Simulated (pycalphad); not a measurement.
## Effect of Ce content in Al-Ce

CALPHAD calculation (pycalphad, COST 507 light-alloy database (1999)), 1 atm. These are 1990s assessments: newer ones move some temperatures and phases. Phase fractions are per mole of atoms.

| alloy | liquidus (K) | first solid | solidus (K) | phases at 700 K |
|---|---|---|---|---|
| Al-2.593Ce (wt.%) | 930 | fcc | 897 | fcc 0.98, AL11_CEND3L 0.02 |
| Al-5.127Ce (wt.%) | [?] | fcc | 897 | [?] |
| Al-7.512Ce (wt.%) | 919 | fcc | 897 | fcc 0.93, AL11_CEND3L 0.07 |
| Al-9.803Ce (wt.%) | 912 | fcc | 897 | fcc 0.90, AL11_CEND3L 0.10 |
| Al-14.12Ce (wt.%) | 899 | AL11_CEND3L | 897 | fcc 0.86, AL11_CEND3L 0.14 |
| Al-18.17Ce (wt.%) | 1000 | AL11_CEND3L | 897 | fcc 0.81, AL11_CEND3L 0.19 |

Task: Fill in the missing entries.

Result: 
- Al-5.127Ce (wt.%), liquidus (K): 925
- Al-5.127Ce (wt.%), phases at 700 K: fcc 0.95, AL11_CEND3L 0.05

Database names, with the compositions (at.%) that they take in these runs: AL11_CEND3L: Al 79 Ce 21.
